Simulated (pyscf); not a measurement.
H₃C–CH₂–O–SiH₃ (SMILES CCO[SiH3]) + H₂O (SMILES O) → H₃C–CH₂–O–SiH₂–OH (SMILES CCO[SiH2]O) + H₂ (SMILES [H][H]) (four-centre exchange; singlet surface; H–Si, H–O broken, O–Si, H–H formed). Structures and frequencies: ωB97X-D3(BJ)/def2-SVP in PySCF. Energies in kcal/mol from the separated reactants.

```csv
level,barrier,reaction energy
ωB97X-D3(BJ)/def2-TZVP,31.3,-21.9
PBE/def2-TZVP,25.8,-20.5
r²SCAN/def2-TZVP,27.2,-23.2
B3LYP-D3(BJ)/def2-TZVP,31.1,-22.1
PBE0-D3(BJ)/def2-TZVP,28.4,-20.5
M06-2X/def2-TZVP,31.1,-24.6
```

The functionals in the table span 5.5 kcal/mol in this barrier, from PBE to ωB97X-D3(BJ). H₃C–CH₂–O–SiH₃ lies 18.1 kcal/mol over its isomer H₃C–CH₂–SiH₂–OH, and others may lie lower still (electronic energy, ωB97M-D3(BJ)). H₃C–CH₂–O–SiH₂–OH lies 34.2 kcal/mol over its isomer H₃C–Si(CH₃)(OH)–OH, and others may lie lower still (electronic energy, ωB97M-D3(BJ)). This is the saddle that the search found; another between the same sides may lie lower.
